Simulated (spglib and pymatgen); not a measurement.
Space group P2₁/c (No. 14); a = 6.393 Å, b = 6.806 Å, c = 8.181 Å, α = γ = 90.00°, β = 127.02°

| atom | site | symmetry | x | y | z |
|---|---|---|---|---|---|
| Ca | 4e | 1 | 0.1507 | 0.3717 | 0.3760 |
| Se | 4e | 1 | 0.3553 | 0.6627 | 0.0962 |
| O | 4e | 1 | 0.6022 | 0.0827 | 0.1881 |
| O | 4e | 1 | 0.9154 | 0.1863 | 0.0202 |
| O | 4e | 1 | 0.2117 | 0.0278 | 0.4290 |

Generate every atomic position in the conventional cell.

20 atoms, in fractional coordinates:

| atom | x | y | z |
|---|---|---|---|
| Ca | 0.1507 | 0.1283 | 0.8760 |
| Ca | 0.1507 | 0.3717 | 0.3760 |
| Ca | 0.8493 | 0.6283 | 0.6240 |
| Ca | 0.8493 | 0.8717 | 0.1240 |
| Se | 0.3553 | 0.6627 | 0.0962 |
| Se | 0.3553 | 0.8373 | 0.5962 |
| Se | 0.6447 | 0.1627 | 0.4038 |
| Se | 0.6447 | 0.3373 | 0.9038 |
| O | 0.3978 | 0.5827 | 0.3119 |
| O | 0.3978 | 0.9173 | 0.8119 |
| O | 0.6022 | 0.0827 | 0.1881 |
| O | 0.6022 | 0.4173 | 0.6881 |
| O | 0.0846 | 0.6863 | 0.4798 |
| O | 0.0846 | 0.8137 | 0.9798 |
| O | 0.9154 | 0.1863 | 0.0202 |
| O | 0.9154 | 0.3137 | 0.5202 |
| O | 0.2117 | 0.0278 | 0.4290 |
| O | 0.2117 | 0.4722 | 0.9290 |
| O | 0.7883 | 0.5278 | 0.0710 |
| O | 0.7883 | 0.9722 | 0.5710 |

The structure is the DFT-relaxed one (GGA, GGA+U or r2SCAN) of Materials Project entry mp-557997. (spglib and pymatgen; tolerance 0.01 Å.)
